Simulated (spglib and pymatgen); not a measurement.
## Tl₃SnSe₄: one structure

An unreduced description of a crystal follows.

```
Tl3SnSe4
1.0
  -10.82213     0.00000    15.09509
   -2.45320     0.00000    15.09509
   -2.45320     8.42498    15.09509
Se Sn Tl
16 4 12
Direct
  0.82575   0.92570   0.62793
  0.58425   0.07080   0.98163
  0.19385   0.82900   0.66323
  0.19385   0.51060   0.48163
  0.58425   0.38920   0.16323
  0.82575   0.53670   0.51693
  0.95235   0.36310   0.12793
  0.05385   0.16890   0.96433
  0.47095   0.57040   0.89253
  0.47095   0.71060   0.25233
  0.72425   0.73090   0.68053
  0.30715   0.18920   0.39253
  0.30715   0.32940   0.75233
  0.95235   0.97410   0.01693
  0.72425   0.44710   0.46433
  0.05385   0.45270   0.18053
  0.68695   0.43000   0.92033
  0.09115   0.27400   0.42033
  0.09115   0.46980   0.72453
  0.68695   0.62580   0.22453
  0.65545   0.71210   0.93053
  0.89675   0.80000   0.34793
  0.48705   0.29210   0.49593
  0.29105   0.26070   0.99593
  0.88135   0.09980   0.29693
  0.89675   0.85100   0.79693
  0.65545   0.92830   0.21433
  0.88135   0.04880   0.84793
  0.29105   0.60770   0.14893
  0.48705   0.63910   0.64893
  0.12265   0.97150   0.43053
  0.12265   0.18770   0.71433
```

### Question
Reduce this cell to its standard setting and name the space group.

### Answer
Monoclinic, point group 2/m, Pearson symbol mP32; the primitive cell holds 32 atoms. Sites, in one of the equivalent choices of origin:

Space group P2₁/c (No. 14); a = 8.3689 Å, b = 8.4250 Å, c = 15.2931 Å, α = 90.00°, β = 99.23°, γ = 90.00°

```json
[
 {"atom": "Tl", "site": "4e", "symmetry": "1", "x": "0.5077", "y": "0.4745", "z": "0.1167"},
 {"atom": "Tl", "site": "4e", "symmetry": "1", "x": "0.7336", "y": "0.1081", "z": "0.1367"},
 {"atom": "Tl", "site": "4e", "symmetry": "1", "x": "0.0980", "y": "0.1735", "z": "0.3863"},
 {"atom": "Sn", "site": "4e", "symmetry": "1", "x": "0.2979", "y": "0.9021", "z": "0.1241"},
 {"atom": "Se", "site": "4e", "symmetry": "1", "x": "0.3352", "y": "0.1419", "z": "0.0257"},
 {"atom": "Se", "site": "4e", "symmetry": "1", "x": "0.0819", "y": "0.9299", "z": "0.2275"},
 {"atom": "Se", "site": "4e", "symmetry": "1", "x": "0.1952", "y": "0.6592", "z": "0.0247"},
 {"atom": "Se", "site": "4e", "symmetry": "1", "x": "0.4367", "y": "0.3055", "z": "0.2820"}
]
```

Coordinates from mp-733717 of the Materials Project (computed, not measured). By spglib and pymatgen, symprec 0.01 Å.
